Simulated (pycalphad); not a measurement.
Computed with pycalphad from the COST 507 light-alloy database (1999), at 1 atm. The database dates from 1999; later assessments differ in places, in temperatures and in the compounds included. Phase fractions are per mole of atoms.

Question: Give the equilibrium state of Al-32.44Ti (wt.%) at 1010 K.

Answer: AL3M_D022, fraction 0.851, with 37.2 Ti wt.%; liquid, fraction 0.149, with 0.29 Ti wt.%.

Question: Give the equilibrium state of Al-32.44Ti (wt.%) at 770 K.

Answer: AL3M_D022, fraction 0.850, with 37.2 Ti wt.%; fcc, fraction 0.150, with 0.46 Ti wt.%.

Database names, with the compositions (at.%) that they take in these runs: AL3M_D022: Al 74 Ti 25.
